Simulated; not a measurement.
A run for the program: R-PBE0/def2-TZVPPD on CH2O2 (SMILES O=CO) with ghost functions, monomers drawn apart or pushed together. Files ending in .json are basis or fitting sets from the Basis Set Exchange.

Input for the program:
```yaml
crystal:
  periodic: [false, false, false]
  atoms:
    - {symbol: O, position_ang: [-0.76671134, -0.71390460, 4.69939561]}
    - {symbol: C, position_ang: [-0.05883431, 0.04665708, 5.30350068]}
    - {symbol: O, position_ang: [0.81438741, 0.89576111, 4.75851405]}
    - {symbol: H, position_ang: [-0.04201694, 0.13889785, 6.39781709]}
    - {symbol: H, position_ang: [0.77674009, 0.79029909, 3.78114132]}
basis:
  gaussian:
    orbitals: def2-TZVPPD.json
    ghost_atoms:
      - {symbol: P, position_ang: [0.11271033, -0.09738755, 0.65611583]}
      - {symbol: H, position_ang: [0.18997398, -1.50760289, 0.67273164]}
      - {symbol: H, position_ang: [-1.29628603, -0.04425188, 0.57333570]}
      - {symbol: H, position_ang: [0.33793871, 0.03680082, -0.73598400]}
hamiltonian:
  xc: {name: PBE0}
scf: {lower_state_search: off}
```

The log:

```
WARN dft: RAYON_NUM_THREADS=1 ignored (pool sized by the plan → 1); use --threads N
Functional definition: PBE0
these checks for a lower state are left out or cut short: stability, starts, cluster_reference, orbital_swaps, neighbouring_geometries, increment
integrals: 0.15 GiB planned
1127 factors; their error is unknown
mean field: 1.25 GiB planned
mean field evaluation 1: about -5156.0034 eV, gradient 5.3e1 eV
mean field evaluation 2: about -5149.6057 eV, gradient 8.0e1 eV
mean field evaluation 4: about -5160.4031 eV, gradient 4.6e0 eV
mean field evaluation 8: about -5160.4351 eV, gradient 3.5e-2 eV
mean field evaluation 16: about -5160.4467 eV, gradient 5.3e-6 eV
mean field -5160.44671815 eV, -189.6429190156 hartree, gradient 5.3e-6 eV, S^2 0.000000; 0 other end points of the search recorded, 0 dependent functions left out
reference -5160.44675492 eV, -189.6429203670 hartree; 12, 12 occupied and 238, 238 virtual orbitals, 1127 factors
Total energy: -5160.44675492 eV, -189.6429203670 hartree
Checks for a lower state left out: stability, starts, cluster_reference, orbital_swaps, neighbouring_geometries, increment
```

Self-consistency was reached.

Cost: around 2.8 core-seconds (rough).
